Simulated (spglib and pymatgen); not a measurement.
# ZnGeP$_{2}$: a form to analyse

```cif
data_GeP2Zn
_chemical_formula_sum 'Zn1 Ge1 P2'
_space_group_name_H-M_alt 'P-4m2'
_space_group_IT_number 115
_space_group_name_Hall 'P -4 -2'
_cell_length_a 3.84695
_cell_length_b 3.84695
_cell_length_c 5.51597
_cell_angle_alpha 90.000
_cell_angle_beta 90.000
_cell_angle_gamma 90.000
loop_
_atom_site_label
_atom_site_type_symbol
_atom_site_symmetry_multiplicity
_atom_site_Wyckoff_symbol
_atom_site_fract_x
_atom_site_fract_y
_atom_site_fract_z
_atom_site_occupancy
Zn1 Zn 1 a 0.00000 0.00000 0.00000 1
Ge1 Ge 1 c 0.50000 0.50000 0.50000 1
P1 P 2 g 0.00000 0.50000 0.24621 1
```

### Question
Which lines does a powder of this crystal give with Cu Kα radiation (λ = 1.54184 Å)?

### Answer
Simulated powder pattern, Cu Kα, λ = 1.54184 Å (kinematic, ideal powder, no thermal factors, no anomalous dispersion; the 30 strongest lines at most, above 1 %, up to 2θ = 90°):

```csv
2θ (°),d (Å),I/Imax (%),hkl
28.28,3.155,100,(101)
32.46,2.758,4.9,(002)
32.93,2.720,9.5,(110)
46.91,1.937,41,(112)
47.26,1.923,20,(200)
55.38,1.659,14,(103)
55.99,1.642,28,(211)
58.50,1.578,3.7,(202)
67.98,1.379,3.2,(004)
69.06,1.360,6.1,(220)
75.71,1.256,11,(213)
76.23,1.249,5.4,(301)
77.63,1.230,1.5,(114)
78.39,1.220,1.4,(222)
78.65,1.217,1.4,(310)
86.92,1.121,6.6,(204)
87.68,1.113,13,(312)
```

The structure is the DFT-relaxed one (GGA, GGA+U or r2SCAN) of Materials Project entry mp-1215424. Worked out with spglib and pymatgen to 0.01 Å.
